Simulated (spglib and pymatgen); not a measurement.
Total pair distribution g(r) of the ideal crystal, all pairs weighted alike, broadened by a Gaussian of σ = 0.08 Å:

(r (Å), g(r)): (2.2, 0.00); (2.3, 0.12); (2.4, 0.87); (2.5, 2.67); (2.6, 3.94); (2.7, 2.00); (2.8, 0.54); (2.9, 0.33); (3.0, 0.19); (3.1, 0.14); (3.2, 0.03); (3.3, 0.06); (3.4, 0.36); (3.5, 1.16); (3.6, 2.35); (3.7, 2.75); (3.8, 2.96); (3.9, 2.09); (4.0, 0.99); (4.1, 0.69); (4.2, 0.94); (4.3, 0.72); (4.4, 0.56); (4.5, 1.24); (4.6, 1.64); (4.7, 0.98); (4.8, 0.48); (4.9, 0.28); (5.0, 0.20); (5.1, 0.34); (5.2, 0.61); (5.3, 0.66); (5.4, 0.65); (5.5, 0.70); (5.6, 0.75); (5.7, 0.87); (5.8, 1.32); (5.9, 2.00); (6.0, 1.99)

**Question.** Pick the candidate that matches the pair distribution.
(A) Rb4In2S5, P-1 (No. 2), a = 7.6534 Å, b = 9.4085 Å, c = 10.9142 Å, α = 72.95°, β = 70.92°, γ = 85.63°
(B) In5S5Br, Pmn2₁ (No. 31), a = 3.9575 Å, b = 9.1479 Å, c = 15.1072 Å, α = β = γ = 90.00°
(C) Rb2Co3S4, Ibam (No. 72), a = 5.3791 Å, b = 10.7919 Å, c = 12.9273 Å, α = β = γ = 90.00°
(D) RbIn3S5, P2/m (No. 10), a = 12.4690 Å, b = 3.8084 Å, c = 15.4710 Å, α = γ = 90.00°, β = 112.79°

**Answer.** D, RbIn3S5, P2/m (No. 10), a = 12.4690 Å, b = 3.8084 Å, c = 15.4710 Å, α = γ = 90.00°, β = 112.79°

Other candidates: In5S5Br, DFT-relaxed, Materials Project mp-510347; Rb2Co3S4, DFT-relaxed, Materials Project mp-1179796; Rb4In2S5, DFT-relaxed, Materials Project mp-27670.

Coordinates from mp-542654 of the Materials Project (computed, not measured). (spglib and pymatgen; tolerance 0.01 Å.)
